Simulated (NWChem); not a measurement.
CH3CuFO, doublet; SMILES C[O][Cu][F]

```xyz
7

Cu     0.0844    -0.4484     0.0000
F     -0.2035    -2.1575     0.0000
O      0.4432     1.2646     0.0000
C     -0.3804     2.3726     0.0000
H     -1.0458     2.3828     0.8862
H      0.2115     3.3043     0.0000
H     -1.0458     2.3828    -0.8862
```
Atoms are numbered in this order, from 1.

All runs: NWChem. Pople sets run with spherical d functions. Spin-unrestricted. Geometry: optimised at PBE0/def2-SVP, spin-unrestricted. No frequency run checked for a minimum. This spin state was assumed; another may lie lower. No stability test was run on the SCF state. Level r2SCAN/6-31G*: energy and gradient on several grids; changes count from the extra-fine grid, which is no exact limit either.

| grid | size of the energy change (μHa) | largest change of a gradient component (μHa/bohr) | time, medium = 1 (rough) |
|---|---|---|---|
| xcoarse | 200 | 5000 | about 1 |
| coarse | 400 | 1000 | about 1 |
| medium | 300 | 600 | about 1 |
| fine | 20 | 100 | about 1 |
| xfine | < 10 | < 30 | 2 |
